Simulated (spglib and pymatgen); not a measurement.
# CrCl₂ in Pnnm

```cif
data_Cl4Cr2
_chemical_formula_sum 'Cr2 Cl4'
_space_group_name_H-M_alt 'Pnnm'
_space_group_IT_number 58
_space_group_name_Hall '-P 2 2n'
_cell_length_a 6.16532
_cell_length_b 6.92975
_cell_length_c 3.48899
_cell_angle_alpha 90.000
_cell_angle_beta 90.000
_cell_angle_gamma 90.000
loop_
_atom_site_label
_atom_site_type_symbol
_atom_site_symmetry_multiplicity
_atom_site_Wyckoff_symbol
_atom_site_fract_x
_atom_site_fract_y
_atom_site_fract_z
_atom_site_occupancy
Cr1 Cr 2 a 0.00000 0.00000 0.00000 1
Cl1 Cl 4 g 0.28635 0.36317 0.00000 1
```

Problem. How many optical modes are there at Γ, of which symmetry, and which show in IR and Raman spectra?

Solution. Point group mmm, 6 atoms in the primitive cell, 18 modes. Γ = 2Ag + 2B1g + B2g + B3g + 2Au + 2B1u + 4B2u + 4B3u. Acoustic: B1u + B2u + B3u. IR active: B1u + 3B2u + 3B3u. Raman active: 2Ag + 2B1g + B2g + B3g. Silent: 2Au. (Labels as in phonopy's character tables, standard setting.)

Structure: Materials Project mp-22857, relaxed with DFT. By spglib and pymatgen, symprec 0.01 Å.
